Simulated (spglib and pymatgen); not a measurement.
CrNi$_{3}$ is modelled in the cubic space group Pm-3m (No. 221), the Cu3Au type structure, Pearson symbol cP4. Cell: a = b = c = 3.545 Å, α = β = γ = 90.00°. Cr on 1a is coordinated by 12 Ni at 2.506 Å (cuboctahedral). Ni on 3c sees 8 Ni at 2.506 Å and 4 Cr at 2.506 Å (cuboctahedral). (Neighbours: up to the widest gap in distance over summed covalent radii, below 1.35, at either atom.)

Problem. List the strongest reflections for Cu Kα1 radiation (λ = 1.54056 Å).

Solution. Simulated powder pattern, Cu Kα1, λ = 1.54056 Å (kinematic, ideal powder, no thermal factors, no anomalous dispersion; the 30 strongest lines at most, above 1 %, up to 2θ = 90°):

```tsv
2θ (°)	d (Å)	I/Imax (%)	hkl
44.22	2.046	100	(111)
51.52	1.772	46	(200)
75.85	1.253	26	(220)
```

The structure is the DFT-relaxed one (GGA, GGA+U or r2SCAN) of Materials Project entry mp-1007974. Analysis: spglib and pymatgen, 0.01 Å.
